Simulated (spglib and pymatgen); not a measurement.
A powder of Rb₂TlSbCl₆ is cubic.

Simulated powder pattern, Co Kα, λ = 1.79026 Å (kinematic, ideal powder, no thermal factors, no anomalous dispersion; the 18 strongest lines at most, above 1 %, up to 2θ = 90°):

```
2θ (°)  I/Imax (%)
------  ----------
15.65          2.9
18.09           32
25.69          100
30.22          5.6
36.64           57
40.07          5.0
41.15           16
45.29           46
52.79           39
56.27          7.9
59.61           23
65.98           13
69.04          3.9
72.05           26
77.91          6.1
80.79          4.5
83.65           13
89.32           18
```

What lattice and cell parameters give these lines?

With 1/d² = (h² + k² + l²)/a², the values of sin²θ stand in the ratios 3 : 4 : 8 : 11 : 16 : 19 : 20 : 24 : 32 : 36 : 40 : 48 : 52 : 56 : 64 : 68 : 72 : 80. Centring F, a = b = c = 11.3901 Å, α = β = γ = 90.00°. Lines: 15.65° (111), 18.09° (200), 25.69° (220), 30.22° (311), 36.64° (400), 40.07° (331), 41.15° (420), 45.29° (422), 52.79° (440), 56.27° (442)+(600), 59.61° (620), 65.98° (444), 69.04° (640), 72.05° (642), 77.91° (800), 80.79° (644)+(820), 83.65° (822)+(660), 89.32° (840). The structure behind the pattern has space group Fm-3m (No. 225); the lines alone need not fix it.

The structure is the DFT-relaxed one (GGA, GGA+U or r2SCAN) of Materials Project entry mp-1114002. Analysis: spglib and pymatgen, 0.01 Å.
